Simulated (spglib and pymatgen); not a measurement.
DyMnB4: a form to analyse

```yaml
crystal:
  lattice:
    - [5.90585, 0.00000, 0.00000]
    - [0.00000, 11.42532, 0.00000]
    - [0.00000, 0.00000, 3.40813]
  atoms:
    - { symbol: Dy, position: [0.62658, 0.34942, 0.00000] }
    - { symbol: Dy, position: [0.37342, 0.65058, 0.00000] }
    - { symbol: Dy, position: [0.12658, 0.15058, 0.00000] }
    - { symbol: Dy, position: [0.87342, 0.84942, 0.00000] }
    - { symbol: Mn, position: [0.62817, 0.08374, 0.00000] }
    - { symbol: Mn, position: [0.37183, 0.91626, 0.00000] }
    - { symbol: Mn, position: [0.12817, 0.41626, 0.00000] }
    - { symbol: Mn, position: [0.87183, 0.58374, 0.00000] }
    - { symbol: B, position: [0.78176, 0.18378, 0.50000] }
    - { symbol: B, position: [0.21824, 0.81622, 0.50000] }
    - { symbol: B, position: [0.28176, 0.31622, 0.50000] }
    - { symbol: B, position: [0.71824, 0.68378, 0.50000] }
    - { symbol: B, position: [0.86206, 0.03222, 0.50000] }
    - { symbol: B, position: [0.13794, 0.96778, 0.50000] }
    - { symbol: B, position: [0.36206, 0.46778, 0.50000] }
    - { symbol: B, position: [0.63794, 0.53222, 0.50000] }
    - { symbol: B, position: [0.88818, 0.45402, 0.50000] }
    - { symbol: B, position: [0.11182, 0.54598, 0.50000] }
    - { symbol: B, position: [0.38818, 0.04598, 0.50000] }
    - { symbol: B, position: [0.61182, 0.95402, 0.50000] }
    - { symbol: B, position: [0.97593, 0.30925, 0.50000] }
    - { symbol: B, position: [0.02407, 0.69075, 0.50000] }
    - { symbol: B, position: [0.47593, 0.19075, 0.50000] }
    - { symbol: B, position: [0.52407, 0.80925, 0.50000] }
```

Task: Write the same structure as an XYZ file.

Result: 
```xyz
24
Lattice="5.9059 0.0000 0.0000 0.0000 11.4253 0.0000 0.0000 0.0000 3.4081" Properties=species:S:1:pos:R:3 pbc="T T T"
Dy     3.7005     3.9922     0.0000
Dy     2.2054     7.4331     0.0000
Dy     0.7476     1.7204     0.0000
Dy     5.1583     9.7049     0.0000
Mn     3.7099     0.9568     0.0000
Mn     2.1960    10.4686     0.0000
Mn     0.7570     4.7559     0.0000
Mn     5.1489     6.6694     0.0000
B      4.6170     2.0997     1.7041
B      1.2889     9.3256     1.7041
B      1.6640     3.6129     1.7041
B      4.2418     7.8124     1.7041
B      5.0912     0.3681     1.7041
B      0.8147    11.0572     1.7041
B      2.1383     5.3445     1.7041
B      3.7676     6.0808     1.7041
B      5.2455     5.1873     1.7041
B      0.6604     6.2380     1.7041
B      2.2925     0.5253     1.7041
B      3.6133    10.9000     1.7041
B      5.7637     3.5333     1.7041
B      0.1422     7.8920     1.7041
B      2.8108     2.1794     1.7041
B      3.0951     9.2459     1.7041
```

The structure is the DFT-relaxed one (GGA, GGA+U or r2SCAN) of Materials Project entry mp-1190895. By spglib and pymatgen, symprec 0.01 Å.
